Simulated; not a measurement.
A thermal frame of SiC (zinc blende; 3C polytype), cell Si32C32, started from the crystal [in the run: it stayed crystalline; mean temperature 299 K (target 300 K); density 3.20 g/cm³], from MD with PBEsol at 300 K. Computed with PBEsol (plane waves, PAW).

```yaml
plane_wave_cutoff: 420 eV
k-points: Γ only
Fermi-Dirac width: 0.026 eV
spin: not polarised; no spin-orbit coupling
```

A check of the k-sampling: on the last frame of the same run a denser mesh moved the PBEsol forces by 0.033 eV/Å rms, the static pressure by -0.27 GPa and the free energy by -66 meV/atom.

```xyz
64
Lattice="8.7337 0.0000 0.0000 0.0000 8.7337 0.0000 0.0000 0.0000 8.7337" Properties=species:S:1:pos:R:3:forces:R:3 pbc="T T T"
Si   -0.0017    0.1090   -0.0434  -0.930   0.468  -0.371
C     0.9658    1.2451    3.1561   0.487  -0.943  -0.068
Si   -0.1260    2.3045    2.0707   0.678   0.337   0.385
C     1.0286    3.3540    0.9855   0.555   0.657  -0.135
Si    2.0910    0.1304    2.1408   0.163  -0.373  -1.089
C     3.2427    1.1647    0.9657  -0.788   1.113   1.131
Si    2.1790    2.3273   -0.1406  -0.538  -0.700   0.735
C     3.2436    3.3681    3.1622  -0.669   0.387  -0.420
Si   -0.0933    0.0674    4.2381   0.034   1.354  -0.460
C     1.0495    1.1256    7.5505   0.391   1.320   0.160
Si   -0.0119    2.2187    6.4146  -0.471  -0.452   0.201
C     1.0962    3.2808    5.3382  -0.563   1.534   0.371
Si    2.1376    0.1033    6.4824  -0.310   0.416  -1.479
C     3.1920    1.2583    5.3472   0.727  -1.365   0.300
Si    2.1208    2.2607    4.2054   0.198   0.354   0.406
C     3.3144    3.4281    7.5527  -1.208  -0.699  -0.038
Si   -0.0427    4.4132   -0.1198  -0.055   0.650  -0.163
C     1.0531    5.5671    3.2054   0.433   0.014   0.104
Si   -0.0607    6.6092    2.0564   0.396   0.450   0.924
C     1.0315    7.7279    0.9844   0.130  -0.048   0.664
Si    2.1285    4.5308    2.0563   0.303  -0.625   0.139
C     3.2577    5.6666    0.9373  -0.673  -1.374   0.451
Si    2.0740    6.6631   -0.1530   0.958   0.252   0.208
C     3.1578    7.7583    3.2373   1.292   0.590  -0.033
Si   -0.0336    4.4249    4.2692   1.174   0.326  -0.187
C     0.9975    5.5787    7.4684   0.623  -0.527   0.729
Si   -0.1170    6.7176    6.4854   0.919  -0.770  -0.677
C     0.9796    7.8091    5.3333   0.752  -0.889   1.573
Si    2.1917    4.4638    6.3968  -0.843  -0.375   0.844
C     3.2903    5.5643    5.3988  -0.929  -0.265  -1.121
Si    2.1683    6.6872    4.4000  -1.243  -0.569  -1.797
C     3.2319    7.7966    7.5313  -0.488  -1.511  -0.408
Si    4.2625    0.1402   -0.1378   0.847  -0.719   0.891
C     5.4900    1.2022    3.1728  -1.827  -0.295  -0.321
Si    4.3261    2.2742    2.1225   0.078  -0.165  -0.903
C     5.4128    3.3980    1.0476  -0.207   0.268  -0.326
Si    6.4783    0.1027    2.0495   0.697  -0.151   0.777
C     7.5841    1.1856    1.0059  -0.394   0.161  -0.355
Si    6.4442    2.3023   -0.0547   1.045  -0.790  -0.678
C     7.5923    3.4308    3.2008  -0.862  -0.736  -0.385
Si    4.3506    0.1552    4.2813  -0.796  -0.296  -0.100
C     5.3759    1.1783    7.5482   1.054  -0.259   0.386
Si    4.3325    2.2178    6.5030  -0.732   1.574  -1.238
C     5.3547    3.3177    5.3641   0.707   0.617   0.098
Si    6.5244    0.0500    6.4494  -0.728   1.978   0.113
C     7.5357    1.1772    5.2861   0.889  -0.302   1.330
Si    6.4431    2.2874    4.2806   1.318   0.522  -0.340
C     7.6610    3.2546    7.5670  -1.221   1.181  -0.786
Si    4.3597    4.4920   -0.0807   0.061   0.599  -0.289
C     5.4319    5.5427    3.2516  -0.668   1.123  -1.083
Si    4.2833    6.6951    2.1055   0.142  -0.129   0.634
C     5.3395    7.7936    1.0198   0.414  -0.317  -0.565
Si    6.4975    4.5400    2.0926   0.277  -1.048   0.608
C     7.6055    5.5248    0.9919  -0.504   0.872  -0.991
Si    6.4671    6.7574   -0.0924  -0.241  -2.211   0.227
C     7.5904    7.7349    3.1561  -0.518  -0.651  -0.292
Si    4.3214    4.4362    4.2336   0.064   0.134   1.074
C     5.4161    5.5537    7.4686   1.046   0.203   1.147
Si    4.3049    6.6459    6.4505   0.777   0.644   0.521
C     5.3902    7.7836    5.3887   0.421  -1.029  -0.267
Si    6.5668    4.4021    6.3935  -0.642   0.204   0.977
C     7.6881    5.5183    5.3462  -1.513   0.902   0.755
Si    6.5269    6.6554    4.3309  -0.136  -0.195  -0.843
C     7.5665    7.8123    7.6144   0.645  -0.431  -0.656
```

The free energy on this k-sampling (the code's own zero, frozen cores included) comes out as -27791.7 eV, the static pressure (no kinetic part) is -0.64 GPa and the rms force component is 0.764 eV/Å. The largest force is 2.26 eV/Å on atom 31 and the Kohn-Sham gap at the supercell's Γ point comes out as 1.06 eV.

Static stress tensor (GPa, compression positive):
```
-0.60  -0.04   0.25
-0.04  -0.75   0.32
 0.25   0.32  -0.57
```
